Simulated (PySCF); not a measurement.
Computed IR spectrum (relative IR intensity) of a molecule C2H8O2Si. Geometry optimised at PBE-D3(BJ)/def2-SVP. One conformer was computed; it need not be the lowest. Calculation: PBE-D3(BJ)/def2-SVP in PySCF. Frequencies are harmonic and unscaled.

Lines under 2 % of the strongest are left out, and lines within 2 cm⁻¹ are merged.

```tsv
ν (cm⁻¹)	relative intensity
171	3.2
251	7.0
279	5.6
320	36
399	12
623	31
721	8.4
757	8.2
821	45
878	17
901	83
930	56
956	65
1084	6.9
1112	100
1131	10
1367	16
1403	2.7
2185	36
2193	66
2912	20
2958	15
2977	6.2
3074	14
3760	29
```

Task: Which molecule gave these data?
A. OCC[SiH2]O
B. OCCO[SiH3]
C. CO[Si@@H](C)O
D. CCO[SiH2]O

Result: D, CCO[SiH2]O
